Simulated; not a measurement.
A self-consistent single point of InP (R3m, 2 atoms in the cell) with the unnamed code.

Method: LDA (PW92), default PAW files made with PBE (plane waves; the unnamed code).

```yaml
crystal:
  lattice:
    - [0.00000, 2.92619, 2.92619]
    - [2.92619, 0.00000, 2.92619]
    - [2.92619, 2.92619, 0.00000]
  atoms:
    - { symbol: In, position: [0.00493, 0.00493, 0.00493] }
    - { symbol: P, position: [0.25000, 0.25000, 0.25000] }
```

Reference input (self-consistent single point, DFT, LDA (PW92), plane waves, default PAW files made with PBE): basis.ecutwfc = 420 eV; kpoints.mp_grid.grid = 7 7 7; hamiltonian.xc = lda; hamiltonian.pseudopotentials = {kind: paw} (the program's default PAW files); scf.occupations.method = fermi_dirac; scf.occupations.width = 0.02 eV. This run's input differs from it in these lines:

Input for the unnamed code:
```diff
@@ -9,3 +9,3 @@
 basis:
-  ecutwfc: 420.0
+  ecutwfc: 1010.0
 kpoints:
```

Log, with long lists cut:

```
SCF iter   1: F=—  HF=-6183.549426 eV  |F-HF|=—  |Δ(HF+E_count)|=         —  Δρ=8.11e-3  dr2=3.43e-2  ethr=1.77e-3  ⟨swp⟩=6.7  Hψ=4006  notcnv=0
all-band conjugate gradients solve this SCF's bands
preconditioner: auto → none
SCF iter   2: F=—  HF=-6183.537796 eV  |F-HF|=—  |Δ(HF+E_count)|=   1.16e-2  Δρ=2.70e-3  dr2=2.04e-3  ethr=1.90e-4  ⟨swp⟩=3.0  Hψ=1339  notcnv=0
SCF iter   3: F=—  HF=-6183.537293 eV  |F-HF|=—  |Δ(HF+E_count)|=   5.03e-4  Δρ=8.33e-4  dr2=3.55e-4  ethr=1.13e-5  ⟨swp⟩=2.1  Hψ=1138  notcnv=0
SCF iter   4: F=—  HF=-6183.537205 eV  |F-HF|=—  |Δ(HF+E_count)|=   8.75e-5  Δρ=2.81e-4  dr2=2.37e-5  ethr=1.97e-6  ⟨swp⟩=3.0  Hψ=1097  notcnv=0
SCF iter   5: F=—  HF=-6183.537214 eV  |F-HF|=—  |Δ(HF+E_count)|=   9.32e-6  Δρ=2.06e-5  dr2=2.04e-7  ethr=1.32e-7  ⟨swp⟩=2.2  Hψ=746  notcnv=0
SCF iter   6: F=-6183.537214 eV  HF=-6183.537214 eV  |F-HF|=4.37e-9  |Δ(HF+E_count)|=   7.94e-9  Δρ=3.67e-6  dr2=6.28e-9  ethr=5.56e-10  ⟨swp⟩=7.2  Hψ=3050  notcnv=0
SCF 1 converged in 6 iterations: F = -6183.537214 eV  dr2 = 6.28e-9
Free energy (F): -6183.537214 eV
Internal energy: -6183.537214 eV  (E = F + TS)
E sigma→0 (E₀):  -6183.537214 eV
Entropy (-TS):   -0.000000 eV (-0.000 meV/atom)
Fermi energy:    7.087905 eV
--- Forces (eV/Å), atoms counted from 1 ---
  atom   1  In    -0.25232882    -0.25232882    -0.25232882
  atom   2  P      0.25232908     0.25232908     0.25232908
--- Stress (GPa, compression-positive) ---
       -0.862669       0.780157       0.780157
        0.780157      -0.862669       0.780157
        0.780157       0.780157      -0.862669
  P = ⅓ Tr σ = -0.8627 GPa (-8.627 kbar)
  The stress holds the Pulay correction. Without it, at fixed plane waves, as pw.x and ABINIT print it: P = -0.8634 GPa
```

The run converged in 6 iterations. Against the reference run the free energy falls by 1.3 meV/atom, the pressure moves little (-0.85 to -0.86 GPa), the largest force stays at 0.437 eV/Å and the gap on the mesh moves little (0.451 to 0.450 eV).

The starting cell has typed, rounded lattice constants, without a prior relaxation at this level. Its lattice was rescaled by up to half a per cent. One atom was moved a little off its site on purpose. The unnamed code's pressure includes its estimate of the finite-basis (Pulay) stress.
